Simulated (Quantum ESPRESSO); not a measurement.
Output of a Quantum ESPRESSO run (abridged):

```
     G-vector sticks info
     --------------------
     sticks:   dense  smooth     PW     G-vecs:    dense   smooth      PW
     Sum        1045     517    163                22419     7943    1411

     bravais-lattice index     =            0
     lattice parameter (alat)  =       6.5208  a.u.
     unit-cell volume          =     196.0632 (a.u.)^3
     number of atoms/cell      =            2
     number of atomic types    =            2
     number of electrons       =        16.00
     number of Kohn-Sham states=           12
     kinetic-energy cutoff     =      45.0000  Ry
     charge density cutoff     =     360.0000  Ry
     scf convergence threshold =      1.0E-09
     mixing beta               =       0.7000
     number of iterations used =            8  plain     mixing
     Exchange-correlation= PBE
                           (   1   4   3   4   0   0   0)

     crystal axes: (cart. coord. in units of alat)
               a(1) = (   0.000000   0.707107   0.707107 )
               a(2) = (   0.707107   0.000000   0.707107 )
               a(3) = (   0.707107   0.707107   0.000000 )

     reciprocal axes: (cart. coord. in units 2 pi/alat)
               b(1) = ( -0.707107  0.707107  0.707107 )
               b(2) = (  0.707107 -0.707107  0.707107 )
               b(3) = (  0.707107  0.707107 -0.707107 )

     ./Y_pbe_v1.uspp.F.UPF
     Pseudo is Ultrasoft + core correction, Zval = 11.0
     Using radial grid of  885 points,  6 beta functions with:
     Q(r) pseudized with  6 coefficients,  rinner =    1.200   1.200   1.200
                                                       1.200   1.200

     ./N.pbe-n-radius_5.UPF
     Pseudo is Ultrasoft + core correction, Zval =  5.0
     Using radial grid of 1085 points,  4 beta functions with:
     Q(r) pseudized with 0 coefficients

     atomic species   valence    mass     pseudopotential
     Y                11.00    88.90580     Y ( 1.00)
     N                 5.00    14.00700     N ( 1.00)

     No symmetry found

   Cartesian axes

     site n.     atom                  positions (alat units)
         1        Y      tau(   1) = (   0.0091712  -0.0047327  -0.0106907  )
         2        N      tau(   2) = (   0.6979356   0.7118394   0.7177975  )

     number of k points=   172  Fermi-Dirac smearing, width (Ry)=  0.0037

     Number of k-points >= 100: set verbosity='high' to print them.

     Dense  grid:    22419 G-vectors     FFT dimensions: (  40,  40,  40)

     Smooth grid:     7943 G-vectors     FFT dimensions: (  27,  27,  27)

     Initial potential from superposition of free atoms

     starting charge      15.9955, renormalised to      16.0000

     negative rho (up, down):  4.292E-02 0.000E+00

     Self-consistent Calculation

     iteration #  1     ecut=    45.00 Ry     beta= 0.70
     Davidson diagonalization with overlap
     ethr =  1.00E-02,  avg # of iterations =  2.0

     negative rho (up, down):  4.376E-02 0.000E+00

     total energy              =    -107.53883902 Ry
     estimated scf accuracy    <       0.75853576 Ry

     iteration #  2     ecut=    45.00 Ry     beta= 0.70
     Davidson diagonalization with overlap
     ethr =  4.74E-03,  avg # of iterations =  3.9

     negative rho (up, down):  4.317E-02 0.000E+00

     total energy              =    -107.53830961 Ry
     estimated scf accuracy    <       2.35845789 Ry

     iteration #  3     ecut=    45.00 Ry     beta= 0.70
     Davidson diagonalization with overlap
     ethr =  4.74E-03,  avg # of iterations =  3.4

     negative rho (up, down):  4.346E-02 0.000E+00

     total energy              =    -107.93879841 Ry
     estimated scf accuracy    <       0.00824006 Ry

   [... 6 blocks of this kind left out ...]

     iteration # 10     ecut=    45.00 Ry     beta= 0.70
     Davidson diagonalization with overlap
     ethr =  1.92E-10,  avg # of iterations =  1.5

     negative rho (up, down):  4.419E-02 0.000E+00

     total energy              =    -107.94078379 Ry
     estimated scf accuracy    <          5.9E-09 Ry

     iteration # 11     ecut=    45.00 Ry     beta= 0.70
     Davidson diagonalization with overlap
     ethr =  3.66E-11,  avg # of iterations =  3.0

     negative rho (up, down):  4.419E-02 0.000E+00

     End of self-consistent calculation

     Number of k-points >= 100: set verbosity='high' to print the bands.

     the Fermi energy is    12.4716 ev

!    total energy              =    -107.94078379 Ry
     estimated scf accuracy    <          2.5E-11 Ry
     smearing contrib. (-TS)   =      -0.00000336 Ry
     internal energy E=F+TS    =    -107.94078043 Ry

     The total energy is F=E-TS. E is the sum of the following terms:
     one-electron contribution =      -7.44213463 Ry
     hartree contribution      =      12.59280219 Ry
     xc contribution           =     -27.54967609 Ry
     ewald contribution        =     -85.54177190 Ry

     convergence has been achieved in  11 iterations

     negative rho (up, down):  4.419E-02 0.000E+00

     Forces acting on atoms (cartesian axes, Ry/au):

     atom    1 type  1   force =    -0.00423065    0.00189005    0.00527731
     atom    2 type  2   force =     0.00423065   -0.00189005   -0.00527731

     Total force =     0.009932     Total SCF correction =     0.000001

     negative rho (up, down):  4.419E-02 0.000E+00
          total   stress  (Ry/bohr**3)                   (kbar)     P=       27.27
   0.00019307   0.00000452   0.00000927           28.40        0.67        1.36
   0.00000452   0.00014924  -0.00000507            0.67       21.95       -0.75
   0.00000927  -0.00000507   0.00021380            1.36       -0.75       31.45

   JOB DONE.
```

Q: Reconstruct the input of this run.

A: Other spellings and defaults could give the same log, and not every line can be read from it. The input that was run (DFT, PBE, plane waves, SSSP 1.1.2 efficiency (PBE) pseudopotentials):

```fortran
&control
    calculation = 'scf',
    prefix = 'yn',
    outdir = './tmp/',
    pseudo_dir = './',
    tprnfor = .true.,
    tstress = .true.,
/
&system
    ibrav = 0,
    nat = 2,
    ntyp = 2,
    ecutwfc = 45,
    ecutrho = 360,
    occupations = 'smearing',
    smearing = 'fermi-dirac',
    degauss = 0.0036749,
/
&electrons
    conv_thr = 1.0d-9,
    mixing_beta = 0.7,
/
ATOMIC_SPECIES
Y     88.9058  Y_pbe_v1.uspp.F.UPF
N     14.0070  N.pbe-n-radius_5.UPF
CELL_PARAMETERS angstrom
   0.0000000000     2.4400000000     2.4400000000
   2.4400000000     0.0000000000     2.4400000000
   2.4400000000     2.4400000000     0.0000000000
ATOMIC_POSITIONS crystal
Y    -0.0173910000    0.0022720000    0.0106980000
N     0.5173910000    0.4977280000    0.4893020000
K_POINTS automatic
7 7 7  0 0 0
```

The starting cell has typed, rounded lattice constants, without a prior relaxation at this level. Its atoms were displaced at random from the sites of space group no. 225.
